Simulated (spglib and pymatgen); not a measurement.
Simulated powder pattern, Fe Kα, λ = 1.93735 Å (kinematic, ideal powder, no thermal factors, no anomalous dispersion; the 14 strongest lines at most, above 1 %, up to 2θ = 90°):

```tsv
2θ (°)	I/Imax (%)
35.48	18
48.08	26
48.29	67
52.71	100
52.97	39
55.05	21
55.37	19
55.56	21
63.35	30
63.88	11
64.92	23
65.21	17
65.38	16
66.17	34
```

### Question
Which structure gives this pattern?
A. TiFeO3, P-1 (No. 2), a = 5.1308 Å, b = 5.1394 Å, c = 5.5542 Å, α = 91.59°, β = 115.58°, γ = 119.41°
B. TiFeGe, Ima2 (No. 46), a = 7.0981 Å, b = 10.9863 Å, c = 6.4064 Å, α = β = γ = 90.00°
C. TiFe2O5, C2/c (No. 15), a = 10.2590 Å, b = 5.0865 Å, c = 7.1692 Å, α = γ = 90.00°, β = 111.46°
D. TiGeRu, Ima2 (No. 46), a = 7.2428 Å, b = 11.4579 Å, c = 6.6163 Å, α = β = γ = 90.00°

### Answer
B, TiFeGe, Ima2 (No. 46), a = 7.0981 Å, b = 10.9863 Å, c = 6.4064 Å, α = β = γ = 90.00°

Other candidates: TiFeO3, DFT-relaxed, Materials Project mp-1277107; TiFe2O5, DFT-relaxed, Materials Project mp-19255; TiGeRu, DFT-relaxed, Materials Project mp-1188712.

The structure is the DFT-relaxed one (GGA, GGA+U or r2SCAN) of Materials Project entry mp-1208403. Worked out with spglib and pymatgen to 0.01 Å.
